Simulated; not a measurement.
A set of cells, compared by their volume per atom.

Cell A: W (bcc, Im-3m), 1 atom in the cell; spin state with PBE: run without spin, k-point mesh 26×26×26 on the run's own vectors.
```yaml
crystal:
  lattice:
    - [-1.59192, 1.59192, 1.59192]
    - [1.59192, -1.59192, 1.59192]
    - [1.59192, 1.59192, -1.59192]
  atoms:
    - { symbol: W, position: [0.00000, 0.00000, 0.00000] }
```

Cell B: W (Pm-3n), 8 atoms in the cell; this is a cell whose start was taken from, or built on, an entry of a structure database, and that this text hasn't matched to a measured one; spin state with PBE: run without spin, k-point mesh 10×10×10 on the run's own vectors.
```
CELL_PARAMETERS angstrom
      5.07949     0.00000     0.00000
      0.00000     5.07949     0.00000
      0.00000     0.00000     5.07949
ATOMIC_POSITIONS crystal
  W  0.25000 0.00000 0.50000
  W  0.75000 0.00000 0.50000
  W  0.50000 0.75000 0.00000
  W  0.50000 0.25000 0.00000
  W  0.00000 0.50000 0.75000
  W  0.00000 0.50000 0.25000
  W  0.00000 0.00000 0.00000
  W  0.50000 0.50000 0.50000
```

Computed with an electronic-structure code (plane waves, PAW), its PAW set soft_1. Each column's cells are at rest at that level. The structures are the rest points that the relaxations reached, not proven lowest. The meshes named are those of the closing points.

Values (Å³):

```
cell    PBE  r2SCAN (own geometry)
----  -----  ---------------------
A     16.14                  15.92
B     16.38                  16.14
```

With PBE the value of B exceeds that of A by 0.24 Å³. With r2SCAN (own geometry) the value of B exceeds that of A by 0.22 Å³.

The program is a first-principles code.
